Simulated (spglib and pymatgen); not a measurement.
Simulated powder pattern, Cu Kα1, λ = 1.54056 Å (kinematic, ideal powder, no thermal factors, no anomalous dispersion; the 14 strongest lines at most, above 1 %, up to 2θ = 90°):

```
2θ (°)  I/Imax (%)
------  ----------
12.61          100
17.87           12
21.41           24
24.92           43
28.02           57
28.43           23
35.86           25
36.19           31
42.43           15
46.38           27
46.65           10
51.87           15
52.11           10
57.93           15
```

**Question.** Which structure gives this pattern?
A) K2As2Pt, Cmcm (No. 63), a = 6.4467 Å, b = 14.3110 Å, c = 6.1247 Å, α = β = γ = 90.00°
B) K2PtBr6, Fm-3m (No. 225), a = b = c = 10.3680 Å, α = β = γ = 90.00°
C) K2PtCl4, P4/mmm (No. 123), a = b = 7.0146 Å, c = 4.1466 Å, α = β = γ = 90.00°
D) K2TcCl6, Fm-3m (No. 225), a = b = c = 9.8255 Å, α = β = γ = 90.00°

**Answer.** C, K2PtCl4, P4/mmm (No. 123), a = b = 7.0146 Å, c = 4.1466 Å, α = β = γ = 90.00°

Other candidates: K2TcCl6, DFT-relaxed, Materials Project mp-27632; K2PtBr6, DFT-relaxed, Materials Project mp-27691; K2As2Pt, DFT-relaxed, Materials Project mp-1079513.

Coordinates from mp-22934 of the Materials Project (computed, not measured). Analysis: spglib and pymatgen, 0.01 Å.
